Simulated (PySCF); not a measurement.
Al4Li, charge -1, multiplicity 1. Atoms are numbered in the order given.

```xyz
5

Al     1.2665    -1.2665    -0.1228
Al     1.2665     1.2665    -0.1228
Al    -1.2665     1.2665    -0.1228
Al    -1.2665    -1.2665    -0.1228
Li     0.0000     0.0000     2.1287
```
Charge -1, spin multiplicity 1.

Coordinates come from a ωB97X-D3(BJ)/def2-SVPD optimisation. The geometry has at least one imaginary mode, so it is a saddle point at that level.

These are PySCF with PBE/def2-TZVPD values and carry that method's errors.

Symmetry labels are those of the subgroup C2v that the program uses (full group C4v).

Computed valence orbital energies around the gap with their symmetry:
```
orbital  symmetry  energy (eV)
-------  --------  -----------
HOMO−7         A1       -47.79
HOMO−6         A1        -6.36
HOMO−5         B2        -3.64
HOMO−4         B1        -3.64
HOMO−3         A1        -0.98
HOMO−2         A2        -0.87
HOMO−1         A1        -0.25
HOMO           A1        -0.14
LUMO           B2         0.95
LUMO+1         B1         0.95
LUMO+2         A1         1.21
LUMO+3         B1         1.65
```
